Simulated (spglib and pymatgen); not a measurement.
## Yb₃CeS₆ structure problem

Data:

```yaml
crystal:
  lattice:
    - [11.25795, 0.00000, 0.00000]
    - [0.00000, 4.17109, 0.00000]
    - [-3.41046, 0.00000, 10.88978]
  atoms:
    - { symbol: Yb, position: [0.65350, 0.25000, 0.04700] }
    - { symbol: Yb, position: [0.34650, 0.75000, 0.95300] }
    - { symbol: Yb, position: [0.42660, 0.25000, 0.32470] }
    - { symbol: Yb, position: [0.57340, 0.75000, 0.67530] }
    - { symbol: Yb, position: [0.95290, 0.25000, 0.84880] }
    - { symbol: Yb, position: [0.04710, 0.75000, 0.15120] }
    - { symbol: Ce, position: [0.17460, 0.75000, 0.52810] }
    - { symbol: Ce, position: [0.82540, 0.25000, 0.47190] }
    - { symbol: S, position: [0.25220, 0.25000, 0.71980] }
    - { symbol: S, position: [0.74780, 0.75000, 0.28020] }
    - { symbol: S, position: [0.96010, 0.75000, 0.60610] }
    - { symbol: S, position: [0.03990, 0.25000, 0.39390] }
    - { symbol: S, position: [0.43300, 0.25000, 0.10250] }
    - { symbol: S, position: [0.56700, 0.75000, 0.89750] }
    - { symbol: S, position: [0.63360, 0.75000, 0.39490] }
    - { symbol: S, position: [0.36640, 0.25000, 0.60510] }
    - { symbol: S, position: [0.10190, 0.75000, 0.93280] }
    - { symbol: S, position: [0.89810, 0.25000, 0.06720] }
    - { symbol: S, position: [0.72180, 0.25000, 0.66010] }
    - { symbol: S, position: [0.27820, 0.75000, 0.33990] }
```

Problem. Reduce this cell to its standard setting and name the space group.

Solution. Monoclinic, point group 2/m, Pearson symbol mP20; the primitive cell holds 20 atoms. Sites, in one of the equivalent choices of origin:

Space group P2₁/m (No. 11); a = 11.258 Å, b = 4.171 Å, c = 11.411 Å, α = γ = 90.00°, β = 107.39°

```csv
atom,site,symmetry,x,y,z
Yb,2e,m,0.6535,0.2500,0.0470
Yb,2e,m,0.4266,0.2500,0.3247
Yb,2e,m,0.0471,0.7500,0.1512
Ce,2e,m,0.1746,0.7500,0.5281
S,2e,m,0.2522,0.2500,0.7198
S,2e,m,0.0399,0.2500,0.3939
S,2e,m,0.4330,0.2500,0.1025
S,2e,m,0.3664,0.2500,0.6051
S,2e,m,0.8981,0.2500,0.0672
S,2e,m,0.2782,0.7500,0.3399
```

Structure: Materials Project mp-563013, relaxed with DFT. By spglib and pymatgen, symprec 0.01 Å.
